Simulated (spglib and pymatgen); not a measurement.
Space group I4/mmm (No. 139); a = 4.139 Å, b = 4.139 Å, c = 3.605 Å, α = 90.00°, β = 90.00°, γ = 90.00°

| atom | site | symmetry | x | y | z |
|---|---|---|---|---|---|
| Hg | 2a | 4/mmm | 0.0000 | 0.0000 | 0.0000 |

In a 2×2×2 supercell of the conventional cell, repeated periodically, the Hg atom at (0.0000, 0.0000, 0.0000) of the first cell is replaced by Sc; no atom relaxes.

**Question.** Give the symmetry of the changed crystal and its independent sites.

**Answer.** Tetragonal, point group 4/mmm (order 16, from 16), Pearson symbol tP16. Geometry alone; nothing is said of energy. Sites in one of the equivalent settings:

Space group P4/mmm (No. 123); a = 8.2788 Å, b = 8.2788 Å, c = 7.2090 Å, α = 90.00°, β = 90.00°, γ = 90.00°

| atom | site | symmetry | x | y | z |
|---|---|---|---|---|---|
| Sc | 1a | 4/mmm | 0.0000 | 0.0000 | 0.0000 |
| Hg | 1b | 4/mmm | 0.0000 | 0.0000 | 0.5000 |
| Hg | 2f | mmm. | 0.0000 | 0.5000 | 0.0000 |
| Hg | 2e | mmm. | 0.0000 | 0.5000 | 0.5000 |
| Hg | 1c | 4/mmm | 0.5000 | 0.5000 | 0.0000 |
| Hg | 1d | 4/mmm | 0.5000 | 0.5000 | 0.5000 |
| Hg | 8r | ..m | 0.2500 | 0.2500 | 0.2500 |

The structure is the DFT-relaxed one (GGA, GGA+U or r2SCAN) of Materials Project entry mp-569289. Analysis: spglib and pymatgen, 0.01 Å.
